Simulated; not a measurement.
The gradient vanishes at this geometry of [W(Cp)2H]+ (point group Cs).

```xyz
22

W      0.1626    -0.3380     0.3102
C      1.3606     1.1921    -0.8878
C      2.3594     0.4628    -0.1611
C      2.0900     0.6191     1.2265
C      0.9477     1.4804     1.4172
C      0.5082     1.8518     0.0864
H      1.3191     1.3079    -1.9775
H      3.1665    -0.1376    -0.5979
H      2.6397     0.1058     2.0311
H      0.5852     1.8853     2.3693
H     -0.2743     2.5829    -0.1446
C     -1.5920    -1.8794     0.4334
C     -1.1432    -1.9133    -0.9157
C     -1.2656    -0.5889    -1.4532
C     -1.8591     0.2459    -0.4228
C     -2.0485    -0.5529     0.7723
H     -1.5393    -2.7304     1.1305
H     -0.7419    -2.7887    -1.4404
H     -1.0450    -0.2948    -2.4863
H     -2.1955     1.2798    -0.5574
H     -2.5665    -0.2539     1.6910
H      1.1329    -1.5353    -0.4236
```
Charge +1, spin multiplicity 1.

Task: A frequency calculation with PBE/def2-SVP with def2 ECPs, restricted as run follows. What does it show?

Result: Minimum. Modes (cm⁻¹): 56, 96, 158, 256, 303, 312, 341, 377, 382, 558, 566, 582, 588, 648, 768, 798, 799, 806, 814, 814, 817, 844, 845, 868, 876, 903, 915, 937, 949, 974, 978, 986, 994, 1024, 1036, 1046, 1048, 1100, 1101, 1223, 1226, 1337, 1340, 1361, 1367, 1403, 1407, 1427, 1428, 1963, 3142, 3142, 3185, 3188, 3191, 3193, 3196, 3198, 3201, 3206.  Spin–orbit coupling is left out, which matters for heavy atoms.
